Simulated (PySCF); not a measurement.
Gas-phase reaction: 2 SiH₂(NH₂)₂ + 4 N → 3 N₂H₂ + 2 HSiNH₂

Energies from PySCF (xtb for GFN2), thermal terms from the rigid-rotor harmonic-oscillator model, ideal gas at 1 bar. † marks an energy on the PBE0/def2-TZVP geometry and frequencies; other levels use their own. MP2 and CCSD(T) freeze the core. 6-31G* has spherical d functions here. Open shells (unrestricted): N (multiplicity 4); the rest are closed-shell singlets. GFN2 has no spin-polarisation term. No R ln 2 is added for the mirror-image form of SiH₂(NH₂)₂. SiH₂(NH₂)₂, HSiNH₂: computed as isolated molecules; such fragments, hydroxides, amides, oligomers or adducts are transient or little studied in the gas. MP2 isn't extrapolated to the basis-set limit; its ΔH°(298 K) is -657.6 kJ in def2-SVP and -691.9 kJ in def2-TZVPP. CCSD(T) isn't extrapolated to the basis-set limit; its ΔH°(298 K) is -665.5 kJ in def2-SVP and -675.0 kJ in def2-TZVPP. The harmonic model lacks anharmonicity and excited electronic states, which grow with temperature; levels with a mode under 35 cm⁻¹ are left out. Internal rotation in SiH₂(NH₂)₂, HSiNH₂ is treated as a harmonic vibration of one conformer, which makes the entropy rough.

```
level                ΔE electronic, kJ  ΔH°(298 K), kJ  ΔS°(298 K), J/K  ΔG°(2500 K), kJ
-------------------  -----------------  --------------  ---------------  ---------------
CCSD(T)/def2-TZVPP†               -706            -675              -48             -373
GFN2-xTB                         -2069           -2050              -38            -1793
HF/6-31G*                          222             264              -44              561
HF/def2-TZVP†                      225             256              -48              558
M06-2X/def2-TZVP†                 -779            -748              -48             -446
MP2/def2-SVP†                     -689            -658              -48             -356
PBE/def2-TZVP†                   -1026            -995              -48             -693
PBE0/def2-TZVP                    -815            -784              -48             -482
LDA/def2-TZVP†                   -1196           -1165              -48             -863
ωB97M-V/def2-TZVP†                -836            -805              -48             -503
ωB97X-V/def2-TZVP†                -820            -789              -48             -487
```
ΔH° is lowest at GFN2-xTB and highest at HF/6-31G*. No reference value is set beside these.
